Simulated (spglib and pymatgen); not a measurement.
Simulated powder pattern, Fe Kα, λ = 1.93735 Å (kinematic, ideal powder, no thermal factors, no anomalous dispersion; the 14 strongest lines at most, above 1 %, up to 2θ = 90°):

| 2θ (°) | I/Imax (%) |
|---|---|
| 27.33 | 93 |
| 34.06 | 100 |
| 43.24 | 28 |
| 43.53 | 52 |
| 47.14 | 14 |
| 52.16 | 16 |
| 56.39 | 26 |
| 63.03 | 9.5 |
| 66.09 | 33 |
| 70.21 | 15 |
| 73.83 | 24 |
| 79.11 | 10 |
| 79.71 | 11 |
| 79.91 | 9.9 |

### Question
To which candidate does the pattern belong?
(A) Ba2Mg3H10, C2/m (No. 12), a = 17.9710 Å, b = 5.8521 Å, c = 7.8637 Å, α = γ = 90.00°, β = 111.96°
(B) BaReH9, P6₃/mmc (No. 194), a = b = 5.2252 Å, c = 9.6905 Å, α = β = 90.00°, γ = 120.00°
(C) BaH4O6, C2/c (No. 15), a = 10.5945 Å, b = 6.1685 Å, c = 8.8273 Å, α = γ = 90.00°, β = 104.40°
(D) Ba3H12Ir2, P-3m1 (No. 164), a = b = 5.5090 Å, c = 8.9015 Å, α = β = 90.00°, γ = 120.00°

### Answer
B, BaReH9, P6₃/mmc (No. 194), a = b = 5.2252 Å, c = 9.6905 Å, α = β = 90.00°, γ = 120.00°

Other candidates: Ba2Mg3H10, DFT-relaxed, Materials Project mp-733604; BaH4O6, DFT-relaxed, Materials Project mp-625888; Ba3H12Ir2, DFT-relaxed, Materials Project mp-643047.

Coordinates from mp-28911 of the Materials Project (computed, not measured). (spglib and pymatgen; tolerance 0.01 Å.)
